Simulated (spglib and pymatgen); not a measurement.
# Tb(AlCu)$_{6}$ in Immm

Space group Immm (No. 71); a = 4.9843 Å, b = 8.5595 Å, c = 8.6901 Å, α = β = γ = 90.00°

```
atom  site  symmetry       x       y       z
----  ----  --------  ------  ------  ------
Tb      2a       mmm  0.0000  0.0000  0.0000
Al      4i       mm2  0.0000  0.0000  0.3493
Al      4g       m2m  0.0000  0.3465  0.0000
Al      4j       mm2  0.5000  0.0000  0.2034
Cu      8k        -1  0.2500  0.2500  0.2500
Cu      4h       m2m  0.5000  0.2297  0.0000
```

**Question.** Decompose the zone-centre vibrations into irreducible representations and say which are IR or Raman active.

**Answer.** Point group mmm, 13 atoms in the primitive cell, 39 modes. Γ = 4Ag + 2B1g + 2B2g + 4B3g + 3Au + 8B1u + 8B2u + 8B3u. Acoustic: B1u + B2u + B3u. IR active: 7B1u + 7B2u + 7B3u. Raman active: 4Ag + 2B1g + 2B2g + 4B3g. Silent: 3Au. (Labels as in phonopy's character tables, standard setting.)

The structure is the DFT-relaxed one (GGA, GGA+U or r2SCAN) of Materials Project entry mp-1217839. Worked out with spglib and pymatgen to 0.01 Å.
